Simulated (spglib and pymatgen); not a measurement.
Space group P-31m (No. 162); a = b = 5.327 Å, c = 4.974 Å, α = β = 90.00°, γ = 120.00°

```csv
atom,site,symmetry,x,y,z
Ag,6k,..m,0.3111,0.3111,0.7795
O,2d,3.2,0.3333,0.6667,0.5000
```

The cell is strained by +3 % along [100]; perpendicular directions and fractional coordinates are kept.

**Question.** What space group results, and how do the sites split?

**Answer.** Monoclinic, point group 2/m (order 4, from 12), Pearson symbol mS16. (No energy is implied.) Sites in one of the equivalent settings:

Space group C2/m (No. 12); a = 5.487 Å, b = 9.227 Å, c = 4.974 Å, α = 90.00°, β = 90.00°, γ = 90.00°

```csv
atom,site,symmetry,x,y,z
Ag,8j,1,0.1556,0.1556,0.2205
Ag,4i,m,0.1889,0.5000,0.2205
O,4h,2,0.5000,0.1667,0.5000
```

The structure is the DFT-relaxed one (GGA, GGA+U or r2SCAN) of Materials Project entry mp-27819. By spglib and pymatgen, symprec 0.01 Å.
